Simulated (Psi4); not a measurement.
H₁₂CoO₆ (SMILES [OH2]->[Co+2](<-[OH2])(<-[OH2])(<-[OH2])(<-[OH2])<-[OH2]), charge +2, quartet, geometry from GFN2-xTB (such geometries of metal compounds can be far from the true shape); PBE0/def2-SVP in Psi4 1.11.

Input for Psi4:
```
memory 2 GB

molecule {
2 4
  Co   -0.00000000   -0.00000000    0.00000000
  O     1.38170767   -0.75208194   -1.49026384
  H     2.30151986   -0.47618715   -1.58208809
  H     1.33957051   -1.66960512   -1.78611558
  O    -1.39651221    0.82567230    1.43654048
  H    -1.17714656    0.86222891    2.37552658
  H    -2.35669860    0.75046940    1.38185309
  O    -1.39506173    0.40333023   -1.60833987
  H    -1.17846182    0.17483789   -2.52049572
  H    -1.98870764    1.16261453   -1.64927862
  O    -0.83555811   -1.99569659    0.12110904
  H    -0.96682501   -2.49262032    0.93746674
  H    -1.52802029   -2.28024468   -0.48772681
  O     0.91990813    1.95856113   -0.11591796
  H     0.60259745    2.68766610    0.43077432
  H     1.28121012    2.35421092   -0.91811881
  O     1.32551626   -0.43978513    1.65687216
  H     1.72950128   -1.29848737    1.83016569
  H     1.94146071    0.22511690    1.98803721
symmetry c1
}

set basis def2-svp
set reference uks

energy('pbe0')
print_variables()
```

It wrote (shortened):

```
   => Loading Basis Set <=

    Name: DEF2-SVP
    Role: ORBITAL
    Keyword: BASIS

         ---------------------------------------------------------
                                   SCF
               by Justin Turney, Rob Parrish, Andy Simmonett
                          and Daniel G. A. Smith
                              UKS Reference
         ---------------------------------------------------------

  ==> Geometry <==

    Molecular point group: c1
    Full point group: C1

    Geometry (in Angstrom), charge = 2, multiplicity = 4:

       Center              X                  Y                   Z               Mass
    ------------   -----------------  -----------------  -----------------  -----------------
         CO          -0.000000001018    -0.000000000060    -0.000000000958    58.933194290000
         O            1.381707668982    -0.752081940060    -1.490263840958    15.994914619570
         H            2.301519858982    -0.476187150060    -1.582088090958     1.007825032230
         H            1.339570508982    -1.669605120060    -1.786115580958     1.007825032230
         O           -1.396512211018     0.825672299940     1.436540479042    15.994914619570
         H           -1.177146561018     0.862228909940     2.375526579042     1.007825032230
         H           -2.356698601018     0.750469399940     1.381853089042     1.007825032230
         O           -1.395061731018     0.403330229940    -1.608339870958    15.994914619570
         H           -1.178461821018     0.174837889940    -2.520495720958     1.007825032230
         H           -1.988707641018     1.162614529940    -1.649278620958     1.007825032230
         O           -0.835558111018    -1.995696590060     0.121109039042    15.994914619570
         H           -0.966825011018    -2.492620320060     0.937466739042     1.007825032230
         H           -1.528020291018    -2.280244680060    -0.487726810958     1.007825032230
         O            0.919908128982     1.958561129940    -0.115917960958    15.994914619570
         H            0.602597448982     2.687666099940     0.430774319042     1.007825032230
         H            1.281210118982     2.354210919940    -0.918118810958     1.007825032230
         O            1.325516258982    -0.439785130060     1.656872159042    15.994914619570
         H            1.729501278982    -1.298487370060     1.830165689042     1.007825032230
[...]
      Ntotal   =   85.0000402820 ; deviation = 4.028e-05

   @Spin Contamination Metric:   2.207152990E-03
   @S^2 Expected:                3.750000000E+00
   @S^2 Observed:                3.752207153E+00
   @S   Expected:                1.500000000E+00
   @S   Observed:                1.500000000E+00

    Orbital Energies [Eh]
    ---------------------

    Alpha Occupied:

[...]
    Alpha Virtual:

[...]
    Beta Occupied:

[...]
    Beta Virtual:

[...]
    Final Occupation by Irrep:
              A
    DOCC [    41 ]
    SOCC [     3 ]
    NA   [    44 ]
    NB   [    41 ]

  @DF-UKS Final Energy: -1839.65515959918844

   => Energetics <=

    Nuclear Repulsion Energy =            664.5369965184756893
    One-Electron Energy =               -3842.2600927860639786
    Two-Electron Energy =                1424.5083222391660911
    DFT Exchange-Correlation Energy =     -86.4403855707659261
    Empirical Dispersion Energy =           0.0000000000000000
    VV10 Nonlocal Energy =                  0.0000000000000000
    Total Energy =                      -1839.6551595991884369

  UHF NO Occupations:
  HONO-2 :   42  A 1.0000000
  HONO-1 :   43  A 1.0000000
  HONO-0 :   44  A 1.0000000
  LUNO+0 :   45  A 0.0003254
  LUNO+1 :   46  A 0.0002656
  LUNO+2 :   47  A 0.0000996
  LUNO+3 :   48  A 0.0000965

Computation Completed

Properties will be evaluated at   0.000000,   0.000000,   0.000000 [a0]

Properties computed using the SCF density matrix

 Multipole Moments:

 ------------------------------------------------------------------------------------
     Multipole            Electronic (a.u.)      Nuclear  (a.u.)        Total (a.u.)
 ------------------------------------------------------------------------------------

 L = 1.  Multiply by 2.5417464519 to convert [e a0] to [Debye]
 Dipole X            :          0.0013877            0.0000000            0.0013877
 Dipole Y            :         -0.0005317            0.0000000           -0.0005316
 Dipole Z            :          0.0000512           -0.0000000            0.0000512
 Magnitude           :                                                    0.0014870

 ------------------------------------------------------------------------------------

  Variable Map:
  ----------------------------------------------------------------------------
[...]
  Array Variable Map:
  ----------------------------------------------------------------------------
[...]
[...]
```
